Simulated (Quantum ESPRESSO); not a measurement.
# Collinear magnetic orders of LiErS2 with Quantum ESPRESSO

A self-consistent run ends on one state, which hangs on the start. Several orders of LiErS2 are started in Quantum ESPRESSO and their energies compared.

Program: Quantum ESPRESSO 7.5. Level of theory: PBE with U = 7.5 eV on Er f (atomic projectors); plane waves with SSSP 1.3 efficiency PBE potentials, no spin-orbit coupling. Results are calculated unless marked as measured.

### 1. The structure

The structure is trigonal, space group R-3m (No. 166). Conventional cell: a = 3.862 Å, b = 3.862 Å, c = 18.351 Å, α = 90.00°, β = 90.00°, γ = 120.00°. Nearest to Li lie 6 S at 2.71 Å. Nearest to Er lie 6 S at 2.70 Å. S has 3 Er at 2.70 Å and 3 Li at 2.71 Å nearest. Farther neighbours and most contacts between anions are not listed.

As a file:

```cif
data_structure
_symmetry_space_group_name_H-M 'R-3m:H'
_symmetry_Int_Tables_number 166
_cell_length_a 3.8617
_cell_length_b 3.8617
_cell_length_c 18.3512
_cell_angle_alpha 90.000
_cell_angle_beta 90.000
_cell_angle_gamma 120.000
_cell_volume 237.00
loop_
_atom_site_label
_atom_site_type_symbol
_atom_site_symmetry_multiplicity
_atom_site_Wyckoff_symbol
_atom_site_fract_x
_atom_site_fract_y
_atom_site_fract_z
_atom_site_occupancy
Li1 Li 3 b 0.66667 0.33333 0.83333 1
Er1 Er 3 a 0.00000 0.00000 0.00000 1
S1 S 6 c 0.33333 0.66667 0.91703 1
```

The cell comes from Materials Project 2023-11-01, a database of computed structures, and need not be the stable phase.

### 2. Start 1: ferro +

The signs are those of the starting moments on the seeded atoms, the atoms that are given a moment.

pw.in

```
&CONTROL
  calculation = 'scf'
  prefix = 'pwscf'
  outdir = './tmp'
  pseudo_dir = './pseudo'
  disk_io = 'nowf'
/
&SYSTEM
  ibrav = 0
  nat = 4
  ntyp = 3
  ecutwfc = 50
  ecutrho = 400
  nbnd = 28
  occupations = 'smearing'
  smearing = 'fd'
  degauss = 0.00367493
  nspin = 2
  starting_magnetization(1) = 0
  starting_magnetization(2) = 0.1364
  starting_magnetization(3) = 0
/
&ELECTRONS
  conv_thr = 8d-09
  electron_maxstep = 150
  mixing_beta = 0.3
/
ATOMIC_SPECIES
Li      6.9400 li_pbe_v1.4.uspp.F.UPF
Er    167.2590 Er.paw.z_22.atompaw.wentzcovitch.v1.2.upf
S      32.0600 s_pbe_v1.4.uspp.F.UPF
CELL_PARAMETERS angstrom
   1.9308256242    1.1147626939    6.1170732448
  -1.9308256242    1.1147626939    6.1170732448
   0.0000000000   -2.2295253878    6.1170732448
ATOMIC_POSITIONS crystal
Li      0.5000000000    0.5000000000    0.5000000000
Er      0.0000000000    0.0000000000    0.0000000000
S       0.2503622500    0.2503622500    0.2503622500
S       0.7496377500    0.7496377500    0.7496377500
K_POINTS automatic
6 6 6 0 0 0
HUBBARD {atomic}
U Er-4f 7.5000
```

On the command line:

```
> OMP_NUM_THREADS=1 mpirun -n 4 pw.x -nk 4 -in pw.in > pw.out
```

The program printed:

```text
Program PWSCF v.7.5 starts

     file Er.paw.z_22.atompaw.wentzcovitch.v1.2.upf: wavefunction(s)  6S 0P 5D 0D 4F 0F renormalized
     Message from routine setup:
     using ibrav=0 with symmetry is DISCOURAGED, use correct ibrav instead

     K-points division:     npool     =       4
     Subspace diagonalization in iterative solution of the eigenvalue problem:

     G-vector sticks info
     --------------------
     sticks:   dense  smooth     PW     G-vecs:    dense   smooth      PW
     Sum        2737    1365    433                71971    25487    4457

     Using Slab Decomposition

     bravais-lattice index     =            0
     lattice parameter (alat)  =      12.3035  a.u.
     unit-cell volume          =     533.1102 (a.u.)^3
     number of atoms/cell      =            4
     number of atomic types    =            3
     number of electrons       =        37.00
     number of Kohn-Sham states=           28
     kinetic-energy cutoff     =      50.0000  Ry
     charge density cutoff     =     400.0000  Ry
     scf convergence threshold =      8.0E-09
     mixing beta               =       0.3000
     number of iterations used =            8  plain     mixing
     Exchange-correlation=  SLA  PW   PBX  PBC
                           (   1   4   3   4   0   0   0)
     Hubbard projectors: atomic
     Hubbard parameters of DFT+U (Dudarev formulation) in eV:
     U(Er-4f) =  7.5000

     Internal variables: lda_plus_u =T, lda_plus_u_kind = 0

     Internal variables: orbital_resolved =F, hub_pot_fix =F, apply_U = F

     celldm(1)=  12.303462  celldm(2)=   0.000000  celldm(3)=   0.000000
     celldm(4)=   0.000000  celldm(5)=   0.000000  celldm(6)=   0.000000

     crystal axes: (cart. coord. in units of alat)
               a(1) = (   0.296561   0.171220   0.939540 )
               a(2) = (  -0.296561   0.171220   0.939540 )
               a(3) = (   0.000000  -0.342440   0.939540 )

     reciprocal axes: (cart. coord. in units 2 pi/alat)
               b(1) = (  1.685992  0.973408  0.354784 )
               b(2) = ( -1.685992  0.973408  0.354784 )
               b(3) = ( -0.000000 -1.946815  0.354784 )

     PseudoPot. # 1 for Li read from file:
     li_pbe_v1.4.uspp.F.UPF
     Pseudo is Ultrasoft, Zval =  3.0
     Generated by new atomic code, or converted to UPF format
     Using radial grid of  751 points,  5 beta functions with:
                l(1) =   0
                l(2) =   0
                l(3) =   0
                l(4) =   1
                l(5) =   1
     Q(r) pseudized with 10 coefficients,  rinner =    1.150   1.150   1.150

     PseudoPot. # 2 for Er read from file:
     Er.paw.z_22.atompaw.wentzcovitch.v1.2.upf
     Pseudo is Projector augmented-wave + core cor, Zval = 22.0
     Generated using ATOMPAW code
     Shape of augmentation charge: BESSEL
     Using radial grid of 1114 points,  8 beta functions with:
                l(1) =   0
                l(2) =   0
                l(3) =   1
                l(4) =   1
                l(5) =   2
                l(6) =   2
                l(7) =   3
                l(8) =   3
     Q(r) pseudized with 0 coefficients

     PseudoPot. # 3 for S  read from file:
     s_pbe_v1.4.uspp.F.UPF
     Pseudo is Ultrasoft + core correction, Zval =  6.0
     Generated by new atomic code, or converted to UPF format
     Using radial grid of  907 points,  6 beta functions with:
                l(1) =   0
                l(2) =   0
                l(3) =   1
                l(4) =   1
                l(5) =   2
                l(6) =   2
     Q(r) pseudized with  8 coefficients,  rinner =    1.300   1.300   1.300
                                                       1.300   1.300

     atomic species   valence    mass     pseudopotential
     Li                3.00     6.94000     Li( 1.00)
     Er               22.00   167.25900     Er( 1.00)
     S                 6.00    32.06000     S ( 1.00)

     Starting magnetic structure
     atomic species   magnetization
     Li              0.000
     Er              0.136
     S               0.000

     12 Sym. Ops., with inversion, found

   Cartesian axes

     site n.     atom                  positions (alat units)
         1        Li     tau(   1) = (   0.0000000   0.0000000   1.4093098  )
         2        Er     tau(   2) = (   0.0000000   0.0000000   0.0000000  )
         3        S      tau(   3) = (  -0.0000000   0.0000000   0.7056759  )
         4        S      tau(   4) = (  -0.0000000   0.0000000   2.1129436  )

     number of k points=    32  Fermi-Dirac smearing, width (Ry)=  0.0037
                       cart. coord. in units 2pi/alat
        k(    1) = (   0.0000000   0.0000000   0.0000000), wk =   0.0046296
        k(    2) = (  -0.0000000  -0.3244692   0.0591306), wk =   0.0277778
        k(    3) = (  -0.0000000  -0.6489385   0.1182612), wk =   0.0277778
        k(    4) = (   0.0000000   0.9734077  -0.1773918), wk =   0.0138889
        k(    5) = (  -0.2809986  -0.1622346   0.1182612), wk =   0.0277778
        [... 27 further k-points ...]

     Dense  grid:    71971 G-vectors     FFT dimensions: (  80,  80,  80)

     Smooth grid:    25487 G-vectors     FFT dimensions: (  60,  60,  60)

     Generating pointlists ...
     new r_m :   0.1715 (alat units)  2.1104 (a.u.) for type    1
     new r_m :   0.1711 (alat units)  2.1046 (a.u.) for type    2
     new r_m :   0.1711 (alat units)  2.1046 (a.u.) for type    3

     Initial potential from superposition of free atoms

     starting charge      36.5450, renormalised to      37.0000

     STARTING HUBBARD OCCUPATIONS:

     =================== HUBBARD OCCUPATIONS ===================
     ------------------------ ATOM    2 ------------------------
     Tr[ns(  2)] (up, down, total) =   7.00000  4.00000 11.00000
     Atomic magnetic moment for atom   2 =   3.00000
     [... lines left out ...]
     Number of occupied Hubbard levels =   11.0000

     Atomic wfc used for Hubbard projectors are NOT orthogonalized

     Starting wfcs are   45 randomized atomic wfcs
     Checking if some PAW data can be deallocated...

     Self-consistent Calculation

     iteration #  1     ecut=    50.00 Ry     beta= 0.30
     Davidson diagonalization with overlap
     ethr =  1.00E-02,  avg # of iterations =  5.0

     =================== HUBBARD OCCUPATIONS ===================
     ------------------------ ATOM    2 ------------------------
     Tr[ns(  2)] (up, down, total) =   7.00328  4.00530 11.00858
     Atomic magnetic moment for atom   2 =   2.99797
     [... lines left out ...]
     Number of occupied Hubbard levels =   11.0086

     total energy              =    -948.42010712 Ry
     estimated scf accuracy    <       0.74204757 Ry

     total magnetization       =     3.00 Bohr mag/cell
     absolute magnetization    =     3.10 Bohr mag/cell

     iteration #  2     ecut=    50.00 Ry     beta= 0.30
     Davidson diagonalization with overlap
     ethr =  2.01E-03,  avg # of iterations =  2.2

     total energy              =    -947.86891061 Ry
     estimated scf accuracy    <       5.63837751 Ry

     total magnetization       =     0.52 Bohr mag/cell
     absolute magnetization    =     0.52 Bohr mag/cell

     iteration #  3     ecut=    50.00 Ry     beta= 0.30
     Davidson diagonalization with overlap
     ethr =  2.01E-03,  avg # of iterations =  2.1

     total energy              =    -948.83943292 Ry
     estimated scf accuracy    <       0.73955669 Ry

     total magnetization       =     3.03 Bohr mag/cell
     absolute magnetization    =     3.16 Bohr mag/cell

     [... further iterations left out ...]

     iteration # 24     ecut=    50.00 Ry     beta= 0.30
     Davidson diagonalization with overlap
     ethr =  7.65E-10,  avg # of iterations =  2.0

     total energy              =    -949.01470418 Ry
     estimated scf accuracy    <       0.00000019 Ry

     total magnetization       =     3.00 Bohr mag/cell
     absolute magnetization    =     3.07 Bohr mag/cell

     iteration # 25     ecut=    50.00 Ry     beta= 0.30
     Davidson diagonalization with overlap
     ethr =  5.23E-10,  avg # of iterations =  2.8

     total energy              =    -949.01471649 Ry
     estimated scf accuracy    <       0.00000008 Ry

     total magnetization       =     3.00 Bohr mag/cell
     absolute magnetization    =     3.07 Bohr mag/cell

     iteration # 26     ecut=    50.00 Ry     beta= 0.30
     Davidson diagonalization with overlap
     ethr =  2.26E-10,  avg # of iterations =  2.3

     total energy              =    -949.01471707 Ry
     estimated scf accuracy    <       0.00000001 Ry

     total magnetization       =     3.00 Bohr mag/cell
     absolute magnetization    =     3.07 Bohr mag/cell

     iteration # 27     ecut=    50.00 Ry     beta= 0.30
     Davidson diagonalization with overlap
     ethr =  2.95E-11,  avg # of iterations =  2.4

     Magnetic moment per site  (integrated on atomic sphere of radius R)
     atom   1 (R=0.172)  charge=  2.3248  magn= -0.0018
     atom   2 (R=0.171)  charge= 19.1491  magn=  3.0041
     atom   3 (R=0.171)  charge=  4.9435  magn= -0.0120
     atom   4 (R=0.171)  charge=  4.9435  magn= -0.0120

     End of self-consistent calculation

     =================== HUBBARD OCCUPATIONS ===================
     ------------------------ ATOM    2 ------------------------
     Tr[ns(  2)] (up, down, total) =   7.01439  4.02466 11.03906
     Atomic magnetic moment for atom   2 =   2.98973
     [... lines left out ...]
     Number of occupied Hubbard levels =   11.0391

     [... lines left out ...]
     the Fermi energy is     8.6065 ev

!    total energy              =    -949.01471715 Ry
     estimated scf accuracy    <          4.1E-09 Ry
     smearing contrib. (-TS)   =      -0.00000000 Ry
     internal energy E=F+TS    =    -949.01471715 Ry

     The total energy is F=E-TS. E is the sum of the following terms:
     one-electron contribution =    -343.39798364 Ry
     hartree contribution      =     173.20109899 Ry
     xc contribution           =     -53.44238099 Ry
     ewald contribution        =    -236.97245413 Ry
     Hubbard energy            =      -0.00044725 Ry
     one-center paw contrib.   =    -488.40255013 Ry

     total magnetization       =     3.00 Bohr mag/cell
     absolute magnetization    =     3.07 Bohr mag/cell

     convergence has been achieved in  27 iterations

=------------------------------------------------------------------------------=
   JOB DONE.
=------------------------------------------------------------------------------=
```

Wall time 7.2 min (4 MPI ranks of Intel Xeon Platinum 8175M at 2.50GHz (Skylake/Cascade Lake), shared host); peak memory 1.4 GiB; 28 min of CPU time.

Spin moment in the atom's sphere by atom:

| atom | spin moment in the atom's sphere (μB) |
| --- | --- |
| Li1 | 0.00 |
| Er2 | 3.00 |
| S3 | -0.01 |
| S4 | -0.01 |

This step gave:

```yaml
smearing_term_ts: 8.54e-10 eV
magnetization: 3 μB
absolute_magnetization: 3.067 μB
final_state: ferromagnetic
```

### 3. Start 2: antiferro q=(0,0,1/2) +−

This order needs a doubled cell of 8 atoms. The wavevector q is in fractions of the reciprocal vectors of the crystal's primitive cell, as the cells of these inputs are built from it; moments change sign between cells as cos(2π q·R).

pw.in

```
&CONTROL
  calculation = 'scf'
  prefix = 'pwscf'
  outdir = './tmp'
  pseudo_dir = './pseudo'
  disk_io = 'nowf'
/
&SYSTEM
  ibrav = 0
  nat = 8
  ntyp = 4
  ecutwfc = 50
  ecutrho = 400
  nbnd = 49
  occupations = 'smearing'
  smearing = 'fd'
  degauss = 0.00367493
  nspin = 2
  starting_magnetization(1) = 0
  starting_magnetization(2) = 0.1364
  starting_magnetization(3) = -0.1364
  starting_magnetization(4) = 0
/
&ELECTRONS
  conv_thr = 1.6d-08
  electron_maxstep = 150
  mixing_beta = 0.3
/
ATOMIC_SPECIES
Li      6.9400 li_pbe_v1.4.uspp.F.UPF
Er1   167.2590 Er.paw.z_22.atompaw.wentzcovitch.v1.2.upf
Er2   167.2590 Er.paw.z_22.atompaw.wentzcovitch.v1.2.upf
S      32.0600 s_pbe_v1.4.uspp.F.UPF
CELL_PARAMETERS angstrom
   1.9308256242    1.1147626939    6.1170732448
  -1.9308256242    1.1147626939    6.1170732448
   0.0000000000   -4.4590507756   12.2341464896
ATOMIC_POSITIONS crystal
Li      0.5000000000    0.5000000000    0.2500000000
Li      0.5000000000    0.5000000000    0.7500000000
Er1     0.0000000000    0.0000000000    0.0000000000
Er2     0.0000000000    0.0000000000    0.5000000000
S       0.2503622500    0.2503622500    0.1251811250
S       0.2503622500    0.2503622500    0.6251811250
S       0.7496377500    0.7496377500    0.3748188750
S       0.7496377500    0.7496377500    0.8748188750
K_POINTS automatic
6 6 3 0 0 0
HUBBARD {atomic}
U Er1-4f 7.5000
U Er2-4f 7.5000
```

The program printed:

```text
     [... lines left out ...]
Program PWSCF v.7.5 starts
     [... lines left out ...]
     number of atoms/cell      =            8
     [... lines left out ...]
     number of electrons       =        74.00
     number of Kohn-Sham states=           49
     kinetic-energy cutoff     =      50.0000  Ry
     charge density cutoff     =     400.0000  Ry
     scf convergence threshold =      1.6E-08
     [... lines left out ...]
      4 Sym. Ops., with inversion, found
     [... lines left out ...]
     number of k points=    34  Fermi-Dirac smearing, width (Ry)=  0.0037
     [... lines left out ...]
     iteration # 40     ecut=    50.00 Ry     beta= 0.30
     [... lines left out ...]
[key lines of the parts left out:]
total energy              =   -1898.02779879 Ry
total magnetization       =     0.00 Bohr mag/cell
```

Elapsed: 33 min, on 4 MPI ranks; peak memory 2.6 GiB.

Residual by cycle:

cycle, log10 residual and a bar:
```
        1        2.2 ###########################
        4        2.4 ##############################
        8        2.3 ############################
       11        2.3 ############################
       15        1.1 #############
       18        2.4 #############################
       22        2.2 ##########################
       25        1.3 ###############
       29        1.5 ###################
       32        1.3 ###############
       36        0.4 ####
       39        0.1
```

The run was cut off at its time limit.

After 39 cycles the residual stands at 1.2.

### 4. Start 3: no spin polarisation

pw.in

```
&CONTROL
  calculation = 'scf'
  prefix = 'pwscf'
  outdir = './tmp'
  pseudo_dir = './pseudo'
  disk_io = 'nowf'
/
&SYSTEM
  ibrav = 0
  nat = 4
  ntyp = 3
  ecutwfc = 50
  ecutrho = 400
  nbnd = 27
  occupations = 'smearing'
  smearing = 'fd'
  degauss = 0.00367493
/
&ELECTRONS
  conv_thr = 8d-09
  electron_maxstep = 150
  mixing_beta = 0.3
/
ATOMIC_SPECIES
Li      6.9400 li_pbe_v1.4.uspp.F.UPF
Er    167.2590 Er.paw.z_22.atompaw.wentzcovitch.v1.2.upf
S      32.0600 s_pbe_v1.4.uspp.F.UPF
CELL_PARAMETERS angstrom
   1.9308256242    1.1147626939    6.1170732448
  -1.9308256242    1.1147626939    6.1170732448
   0.0000000000   -2.2295253878    6.1170732448
ATOMIC_POSITIONS crystal
Li      0.5000000000    0.5000000000    0.5000000000
Er      0.0000000000    0.0000000000    0.0000000000
S       0.2503622500    0.2503622500    0.2503622500
S       0.7496377500    0.7496377500    0.7496377500
K_POINTS automatic
6 6 6 0 0 0
HUBBARD {atomic}
U Er-4f 7.5000
```

The program printed:

```text
     [... lines left out ...]
Program PWSCF v.7.5 starts
     [... lines left out ...]
     number of atoms/cell      =            4
     [... lines left out ...]
     number of electrons       =        37.00
     number of Kohn-Sham states=           27
     kinetic-energy cutoff     =      50.0000  Ry
     charge density cutoff     =     400.0000  Ry
     scf convergence threshold =      8.0E-09
     [... lines left out ...]
     12 Sym. Ops., with inversion, found
     [... lines left out ...]
     number of k points=    32  Fermi-Dirac smearing, width (Ry)=  0.0037
     [... lines left out ...]
     iteration # 24     ecut=    50.00 Ry     beta= 0.30
     [... lines left out ...]
     Tr[ns(  2)] =  11.68405
     [... lines left out ...]
     the Fermi energy is     7.0297 ev
!    total energy              =    -948.76900749 Ry
     estimated scf accuracy    <          4.5E-09 Ry
     smearing contrib. (-TS)   =      -0.00244764 Ry
     [... lines left out ...]
     convergence has been achieved in  24 iterations
```

It took 2.9 min on 4 MPI ranks; peak memory 1.1 GiB.

Read from the output:

```
smearing term TS : 0.03330 eV
final state      : non-magnetic (no spin polarisation)
```

### 5. Ranking

An order is kept where moments of 0.15 μB or more survive with the typed signs; meshes match where a doubled cell samples the same k points as the first cell.

Orders:

| start | final state | typed order kept | energy over the lowest (meV a seeded atom) | largest site moment (μB) | net moment (μB a cell of the first run) | mesh matched | CPU time (s) |
| --- | --- | --- | --- | --- | --- | --- | --- |
| ferro + | ferromagnetic | yes | 0 | 3.004 | 3 | yes | 1691 |
| no spin polarisation | non-magnetic | - | 3343 | 0 | 0 | yes | 622.5 |

### 6. Occupations of the corrected shells in the lowest state

Occupations of the Hubbard shells:

| block | type | shell | spin | electrons | occupation numbers |
| --- | --- | --- | --- | --- | --- |
| 2 | Er | 4f | up | 7.014 | 1.002 1.002 1.002 1.002 1.002 1.002 1.002 |
| 2 | Er | 4f | down | 4.025 | 0.001 0.009 0.009 1.001 1.002 1.002 1.002 |

### 7. Results

| Item | Value |
| --- | --- |
| state of the parallel start | ferromagnetic (from ferro +) |
| largest site moment | 3.00 μB |
| state without moments (under the same U) | 3343 meV a seeded atom higher |

Under a U the spinless run pays the Hubbard penalty of a partly filled shell, so its energy overstates what forming the moments gains. No opposed start converged, so the orders are not ranked. Open 4f shells have many stationary orbital fillings, so the state need not be the lowest, and spin-only moments miss the orbital part.

[Logs and program files are shortened in this print: banners, set-up blocks, solver, clock and traceback lines can be left out without a mark of their own.]

[Logs are printed without paths, hosts, clocks, repeated set-up lines and the standing remarks that a program may print on its own settings, such as how far it seeks lower states.]

[Hosts, paths, dates, database ids (printed as entryN), source tags and the programs' standing remarks are cut or masked in the printed files.]

[Where a cell is said to come from a database of computed structures, the database is the Materials Project.]
